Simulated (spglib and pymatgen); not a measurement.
Space group P2₁/c (No. 14); a = 5.260 Å, b = 8.565 Å, c = 6.281 Å, α = γ = 90.00°, β = 90.08°

| atom | site | symmetry | x | y | z |
|---|---|---|---|---|---|
| Pb | 4e | 1 | 0.2480 | 0.0801 | 0.2506 |
| C | 4e | 1 | 0.7419 | 0.2276 | 0.0936 |
| O | 4e | 1 | 0.7433 | 0.0753 | 0.1038 |
| O | 4e | 1 | 0.5267 | 0.3022 | 0.0941 |
| O | 4e | 1 | 0.0448 | 0.8037 | 0.4056 |

Question: List the strongest reflections for Cu Kα radiation (λ = 1.54184 Å).

Answer: Simulated powder pattern, Cu Kα, λ = 1.54184 Å (kinematic, ideal powder, no thermal factors, no anomalous dispersion; the 30 strongest lines at most, above 1 %, up to 2θ = 90°):

```json
[
 {"2θ (°)": "19.81", "d (Å)": "4.482", "I/Imax (%)": "27", "hkl": "(110)"},
 {"2θ (°)": "20.74", "d (Å)": "4.283", "I/Imax (%)": "16", "hkl": "(020)"},
 {"2θ (°)": "24.38", "d (Å)": "3.651", "I/Imax (%)": "99", "hkl": "(-1 1 1)"},
 {"2θ (°)": "24.41", "d (Å)": "3.647", "I/Imax (%)": "100", "hkl": "(111)"},
 {"2θ (°)": "25.17", "d (Å)": "3.538", "I/Imax (%)": "94", "hkl": "(021)"},
 {"2θ (°)": "28.42", "d (Å)": "3.141", "I/Imax (%)": "39", "hkl": "(002)"},
 {"2θ (°)": "34.09", "d (Å)": "2.630", "I/Imax (%)": "30", "hkl": "(200)"},
 {"2θ (°)": "34.86", "d (Å)": "2.574", "I/Imax (%)": "16", "hkl": "(-1 1 2)"},
 {"2θ (°)": "34.90", "d (Å)": "2.571", "I/Imax (%)": "17", "hkl": "(112)"},
 {"2θ (°)": "35.44", "d (Å)": "2.533", "I/Imax (%)": "20", "hkl": "(022)"},
 {"2θ (°)": "35.78", "d (Å)": "2.509", "I/Imax (%)": "53", "hkl": "(130)"},
 {"2θ (°)": "40.24", "d (Å)": "2.241", "I/Imax (%)": "17", "hkl": "(220)"},
 {"2θ (°)": "42.82", "d (Å)": "2.112", "I/Imax (%)": "30", "hkl": "(-2 2 1)"},
 {"2θ (°)": "42.86", "d (Å)": "2.110", "I/Imax (%)": "29", "hkl": "(221)"},
 {"2θ (°)": "44.71", "d (Å)": "2.027", "I/Imax (%)": "31", "hkl": "(041)"},
 {"2θ (°)": "44.92", "d (Å)": "2.018", "I/Imax (%)": "15", "hkl": "(-2 0 2)"},
 {"2θ (°)": "44.99", "d (Å)": "2.015", "I/Imax (%)": "15", "hkl": "(202)"},
 {"2θ (°)": "46.30", "d (Å)": "1.961", "I/Imax (%)": "27", "hkl": "(-1 3 2)"},
 {"2θ (°)": "46.33", "d (Å)": "1.960", "I/Imax (%)": "27", "hkl": "(132)"},
 {"2θ (°)": "47.93", "d (Å)": "1.898", "I/Imax (%)": "21", "hkl": "(-1 1 3)"},
 {"2θ (°)": "47.98", "d (Å)": "1.896", "I/Imax (%)": "21", "hkl": "(113)"},
 {"2θ (°)": "48.39", "d (Å)": "1.881", "I/Imax (%)": "18", "hkl": "(023)"},
 {"2θ (°)": "55.43", "d (Å)": "1.658", "I/Imax (%)": "11", "hkl": "(-3 1 1)"},
 {"2θ (°)": "55.48", "d (Å)": "1.656", "I/Imax (%)": "11", "hkl": "(311)"},
 {"2θ (°)": "57.38", "d (Å)": "1.606", "I/Imax (%)": "11", "hkl": "(-2 4 1)"},
 {"2θ (°)": "57.41", "d (Å)": "1.605", "I/Imax (%)": "11", "hkl": "(241)"},
 {"2θ (°)": "58.55", "d (Å)": "1.577", "I/Imax (%)": "8.4", "hkl": "(151)"},
 {"2θ (°)": "62.12", "d (Å)": "1.494", "I/Imax (%)": "10", "hkl": "(330)"},
 {"2θ (°)": "69.66", "d (Å)": "1.350", "I/Imax (%)": "8.4", "hkl": "(-3 3 2)"},
 {"2θ (°)": "69.73", "d (Å)": "1.349", "I/Imax (%)": "8.7", "hkl": "(332)"}
]
```

Structure: Materials Project mp-1105697, relaxed with DFT. Worked out with spglib and pymatgen to 0.01 Å.
